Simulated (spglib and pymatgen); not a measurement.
ZnH$_{2}$SeO$_{4}$: monoclinic, a = 4.8586 Å, b = 13.8064 Å, c = 7.3453 Å, α = 90.00°, β = 128.26°, γ = 90.00°.

**Question.** Give the spacings of the planes (2 3 -1) and (113) and the angle between them.

**Answer.** d(2 3 -1) = 2.043 Å, d(113) = 1.396 Å, angle between normals 54.5°; both lie in the zone [10 -7 -1].

**Question.** Compute d for (0 2 -1) and (121) and their interplanar angle.

**Answer.** d(0 2 -1) = 4.426 Å, d(121) = 2.383 Å, angle between normals 113.1°; both lie in the zone [4 -1 -2].

**Question.** Give the spacings of the planes (313) and (3 -1 0) and the angle between them.

**Answer.** d(313) = 0.845 Å, d(3 -1 0) = 1.266 Å, angle between normals 22.0°; both lie in the zone [1 3 -2].

Structure: Materials Project mp-24591, relaxed with DFT. Worked out with spglib and pymatgen to 0.01 Å.
